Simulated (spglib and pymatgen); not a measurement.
Film: Er2(NiB2)3, Cmmm (No. 65), a = 7.6484 Å, b = 8.5842 Å, c = 3.4340 Å, α = β = γ = 90.00°.

Substrate: ZnO, P6₃mc (No. 186), a = b = 3.2373 Å, c = 5.2221 Å, α = β = 90.00°, γ = 120.00°; face (100).

**Question.** Find a small coincidence cell for low-index faces of Er2(NiB2)3 on ZnO (100), and its misfit.

**Answer.** Several could match; the one computed here: lattice matching after Zur and McGill, cells up to 250 Å², about 3 % in length and 1 % in angle, strain as put on the film; geometry alone, chemistry at the interface ignored.

```csv
film face,film meshes,substrate meshes,area (Å²),side 1 (Å),side 2 (Å),angle (°),strain 1 (%),strain 2 (%)
(100),8,14,236.7,13.96,16.95,89.5,+1.7,-1.3
(010),8,12,202.9,8.32,24.58,82.9,-0.8,-2.6
(001),none,–,–,–,–,–,–,–
(110),12,14,236.7,12.29,20.11,73.3,+2.4,-2.4
```

ZnO: Coordinates from mp-2133 of the Materials Project (computed, not measured).

Coordinates from mp-4071 of the Materials Project (computed, not measured). By spglib and pymatgen, symprec 0.01 Å.
